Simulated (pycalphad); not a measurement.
An equivalent pycalphad script:

```python
from pycalphad import Database, equilibrium, calculate, variables as v
import numpy as np
db = Database('COST507.tdb')
comps = ['MG', 'AL', 'LI', 'VA']
phases = ['AL12MG17', 'AL2LI3', 'AL4LI9', 'ALLI', 'ALLIMG_TAU', 'ALMG_BETA', 'ALMG_EPS', 'ALMG_GAMMA', 'BCC_A2', 'FCC_A1', 'HCP_A3', 'LIQUID']
eq = equilibrium(db, comps, phases, {v.X('AL'): 0.0573, v.X('LI'): 0.01, v.T: np.arange(1600, 349, -40), v.P: 101325, v.N: 1}, output=['HM', 'SM'])
```

Computed with pycalphad from the COST 507 light-alloy database (1999), at 1 atm. No gas phase is included, though pure Mg would boil below 1327 °C. These are 1990s assessments: newer ones move some temperatures and phases. Amounts are mole fractions of atoms. Kinetics are ignored, which matters at the lower temperatures.

Results at three of the temperatures:

```
T = 1600.00 K, P = 101325 Pa, N = 1 mol of atoms
G = -100886 J/mol, H = 48654 J/mol, S = 93.46 J/(mol K)  (SER reference)
chemical potentials (J/mol): Mg -98781, Al -125264, Li -157531
phase             fraction      x(Mg)      x(Al)      x(Li)
LIQUID              1.0000     0.9327     0.0573     0.0100
```

```
T = 1280.00 K, P = 101325 Pa, N = 1 mol of atoms
G = -72151 J/mol, H = 37738 J/mol, S = 85.85 J/(mol K)  (SER reference)
chemical potentials (J/mol): Mg -70315, Al -93553, Li -120735
phase             fraction      x(Mg)      x(Al)      x(Li)
LIQUID              1.0000     0.9327     0.0573     0.0100
```

```
T = 720.00 K, P = 101325 Pa, N = 1 mol of atoms
G = -30213 J/mol, H = 11903 J/mol, S = 58.49 J/(mol K)  (SER reference)
chemical potentials (J/mol): Mg -29473, Al -36791, Li -61455
phase             fraction      x(Mg)      x(Al)      x(Li)
HCP_A3              1.0000     0.9327     0.0573     0.0100
```

Changes of the phase set, refined by bisection:

```csv
T (°C),phases above,phases below
615.3,LIQUID,HCP_A3 + LIQUID
527.8,HCP_A3 + LIQUID,HCP_A3
283.0,HCP_A3,ALMG_GAMMA + HCP_A3
237.2,ALMG_GAMMA + HCP_A3,ALLI + ALMG_GAMMA + HCP_A3
```

Database names, with the compositions (at.%) that they take in these runs: ALMG_GAMMA: Mg 59 Al 41; ALLI: Al 51 Li 49. HCP_A3 is hcp.
